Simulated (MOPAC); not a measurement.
MOPAC input (AM1):

```
AM1 1SCF GEO-OK AUX(PRECISION=9) THREADS=1
H2FNZn

Zn   -0.00119144 1    0.02643681 1   -0.01894923 1
F     0.66784104 1    1.28324622 1   -1.04492430 1
N    -0.54678419 1   -1.33182992 1    1.05925181 1
H    -1.18670939 1   -1.98475590 1    0.62343225 1
H    -0.96062740 1   -1.03475511 1    1.93460067 1
```

From the last part of the output:

```
                                                       MOPAC v23.2.5 Linux

          FINAL HEAT OF FORMATION =         -2.18724 KCAL/MOL =      -9.15141 KJ/MOL

          COSMO AREA              =         81.05 SQUARE ANGSTROMS
          COSMO VOLUME            =         57.01 CUBIC ANGSTROMS

          IONIZATION POTENTIAL    =         10.285425 EV
          HOMO LUMO ENERGIES (EV) =        -10.285  0.639
          NO. OF FILLED LEVELS    =          8
          MOLECULAR WEIGHT        =        100.4009         POINT GROUP:  Cs

          MOLECULAR DIMENSIONS (Angstroms)

            Atom       Atom       Distance
            H     4    F     2     4.11128
            H     5    F     2     1.60222
            N     3    F     2     0.35951

          SCF CALCULATIONS        =          1

   ATOM   CHEMICAL          X               Y               Z
  NUMBER   SYMBOL      (ANGSTROMS)     (ANGSTROMS)     (ANGSTROMS)

     1      Zn         -0.00119144  *   0.02643681  *  -0.01894923  *
     2       F          0.66784104  *   1.28324622  *  -1.04492430  *
     3       N         -0.54678419  *  -1.33182992  *   1.05925181  *
     4       H         -1.18670939  *  -1.98475590  *   0.62343225  *
     5       H         -0.96062740  *  -1.03475511  *   1.93460067  *

                             CARTESIAN COORDINATES

   1   Zn       -0.001191440     0.026436810    -0.018949230
   2    F        0.667841040     1.283246220    -1.044924300
   3    N       -0.546784190    -1.331829920     1.059251810
   4    H       -1.186709390    -1.984755900     0.623432250
   5    H       -0.960627400    -1.034755110     1.934600670

           Empirical Formula: H2 N Zn F  =     5 atoms

      MOLECULAR POINT GROUP   :   Cs

                  EIGENVALUES
 -45.80090 -31.88071 -16.12626 -14.64204 -13.35808 -13.05617 -12.90149 -10.28543
   0.63933   2.81425   2.87399   4.76175   6.01027   6.68338

              NET ATOMIC CHARGES AND DIPOLE CONTRIBUTIONS

  ATOM NO.   TYPE          CHARGE      No. of ELECS.   s-Pop       p-Pop
    1         Zn           0.644631        1.3554     0.65966     0.69571
    2          F          -0.414202        7.4142     1.88168     5.53252
    3          N          -0.544045        5.5440     1.56888     3.97517
    4          H           0.156808        0.8432     0.84319
    5          H           0.156808        0.8432     0.84319
 DIPOLE           X         Y         Z       TOTAL
 POINT-CHG.    -1.521    -1.265     1.179     2.303
 HYBRID        -0.530     0.353    -0.164     0.658
 SUM           -2.051    -0.912     1.014     2.463

          ATOMIC ORBITAL ELECTRON POPULATIONS

     Atom    s        px        py        pz
    1 Zn   0.65966   0.22376   0.25936   0.21259
    2  F   1.88168   1.88503   1.80674   1.84075
    3  N   1.56888   1.48181   1.33080   1.16256
    4  H   0.84319
    5  H   0.84319

 **********************
 *                    *
 * JOB ENDED NORMALLY *
 *                    *
 **********************

 == MOPAC DONE ==
```

The geometry given is a B3LYP-D3(BJ)/def2-TZVP minimum.
